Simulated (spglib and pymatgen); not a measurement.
## Sm(Al2Fe)4 in I4/mmm

Space group I4/mmm (No. 139); a = 8.7655 Å, b = 8.7655 Å, c = 5.0609 Å, α = 90.00°, β = 90.00°, γ = 90.00°

```csv
atom,site,symmetry,x,y,z
Sm,2a,4/mmm,0.0000,0.0000,0.0000
Al,8i,m2m.,0.0000,0.3411,0.0000
Al,8j,m2m.,0.0000,0.2224,0.5000
Fe,8f,..2/m,0.2500,0.2500,0.2500
```

Question: Do the factor-group analysis of the Γ-point phonons.

Answer: Point group 4/mmm, 13 atoms in the primitive cell, 39 modes. Γ = 2A1g + 2A2g + 2B1g + 2B2g + 2Eg + A1u + 5A2u + 2B1u + 3B2u + 8Eu. Acoustic: A2u + Eu. IR active: 4A2u + 7Eu. Raman active: 2A1g + 2B1g + 2B2g + 2Eg. Silent: 2A2g + A1u + 2B1u + 3B2u. (Labels as in phonopy's character tables, standard setting.)

Question: State what symmetry allows for the dielectric, piezoelectric and elastic tensors.

Answer: 
```
Quantity                                                                                Value
------------------------  -------------------------------------------------------------------
Point group                                                                             4/mmm
Centre of inversion                                                                       yes
Chiral (Sohncke) group                                                                     no
Spontaneous polarisation                                                            forbidden
Dielectric tensor                                       2 independent; non-zero ε11, ε22, ε33
Piezoelectric tensor                                                                 all zero
Elastic tensor            6 independent; non-zero C11, C12, C13, C22, C23, C33, C44, C55, C66
```

(Cartesian frame: a along x, b in the xy plane; Voigt indices.)

The structure is the DFT-relaxed one (GGA, GGA+U or r2SCAN) of Materials Project entry mp-1104984. Analysis: spglib and pymatgen, 0.01 Å.
